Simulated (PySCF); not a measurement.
Job for PySCF: D3(BJ) and D4 dispersion corrections on CH2BNO2 (SMILES O=C=NBO), a point of a torsion scan.

```python
from pyscf import gto
from pyscf.dispersion import dftd3, dftd4

mol = gto.M(
    atom='''
    O     2.78985302    0.24312075   -0.77329935
    C     1.74324978   -0.04170180   -0.37377259
    N     0.70967494   -0.43183275    0.06589396
    B    -0.67538217   -0.39049011    0.39462421
    O    -1.40723537    0.68181744    0.10682623
    H    -1.14144726   -1.39504547    0.79229503
    H    -1.61964610    1.48155190    0.56363271
    ''',
    basis='def2-svp',
    charge=0, spin=0, verbose=0, max_memory=1800)
d3, d4 = {}, {}
for xc in ['hf', 'pbe', 'blyp', 'revpbe', 'tpss', 'r2scan', 'b3lyp', 'pbe0', 'bhlyp', 'camb3lyp', 'b2plyp']:
    d3[xc] = float(dftd3.DFTD3Dispersion(mol, xc=xc, version='d3bj', atm=False).get_dispersion()['energy'])
    print(f'D3(BJ) {xc:10s} {d3[xc]:14.8f} Eh')
for xc in ['hf', 'pbe', 'blyp', 'revpbe', 'tpss', 'r2scan', 'b3lyp', 'pbe0', 'bhlyp', 'camb3lyp', 'b2plyp']:
    d4[xc] = float(dftd4.DFTD4Dispersion(mol, xc={'camb3lyp': 'cam-b3lyp'}.get(xc, xc), atm=True).get_dispersion()['energy'])
    print(f'D4     {xc:10s} {d4[xc]:14.8f} Eh')
```

Program output:

```
D3(BJ) hf            -0.03406071 Eh
D3(BJ) pbe           -0.00389269 Eh
D3(BJ) blyp          -0.00826405 Eh
D3(BJ) revpbe        -0.01006393 Eh
D3(BJ) tpss          -0.00487074 Eh
D3(BJ) r2scan        -0.00107012 Eh
D3(BJ) b3lyp         -0.00672695 Eh
D3(BJ) pbe0          -0.00332460 Eh
D3(BJ) bhlyp         -0.00519566 Eh
D3(BJ) camb3lyp      -0.00294647 Eh
D3(BJ) b2plyp        -0.00306690 Eh
D4     hf            -0.01510114 Eh
D4     pbe           -0.00389440 Eh
D4     blyp          -0.00879484 Eh
D4     revpbe        -0.01347495 Eh
D4     tpss          -0.00527797 Eh
D4     r2scan        -0.00097235 Eh
D4     b3lyp         -0.00624324 Eh
D4     pbe0          -0.00325199 Eh
D4     bhlyp         -0.00436596 Eh
D4     camb3lyp      -0.00324770 Eh
D4     b2plyp        -0.00271489 Eh
```

The run finished.

Cost: about 0.020 core-seconds (a rough figure).
